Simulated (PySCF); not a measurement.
Gas-phase reaction: 2 AgCl = Ag2 + Cl2

Method: PySCF energies plus ideal-gas RRHO corrections (1 bar). † marks an energy on the PBE0/def2-TZVP geometry and frequencies. MP2 freezes the core. All species are closed-shell singlets. Ag: scalar-relativistic def2 core potential, no spin-orbit coupling. MP2 isn't extrapolated to the basis-set limit; its ΔH°(298 K) is 227.8 kJ in def2-SVP and 208.6 kJ in def2-TZVPP. The harmonic model lacks anharmonicity and excited electronic states, which grow with temperature; levels with a mode under 35 cm⁻¹ are left out.

ΔH° and ΔS° at 298 K: HF/def2-TZVP† 294 kJ, -12 J/K; MP2/def2-SVP† 228 kJ, -12 J/K; MP2/def2-TZVPP† 209 kJ, -12 J/K.

Q: With the heat capacities included, give log10 K (1 bar) at 500, 600, 1400, 1600, 2500 K from HF/def2-TZVP†, MP2/def2-SVP†, MP2/def2-TZVPP†.

A: 
| T (K) | HF/def2-TZVP† | MP2/def2-SVP† | MP2/def2-TZVPP† |
|---|---|---|---|
| 500 | -31.3 | -24.4 | -22.4 |
| 600 | -26.2 | -20.5 | -18.8 |
| 1400 | -11.6 | -9.1 | -8.4 |
| 1600 | -10.2 | -8.1 | -7.5 |
| 2500 | -6.8 | -5.4 | -5.0 |
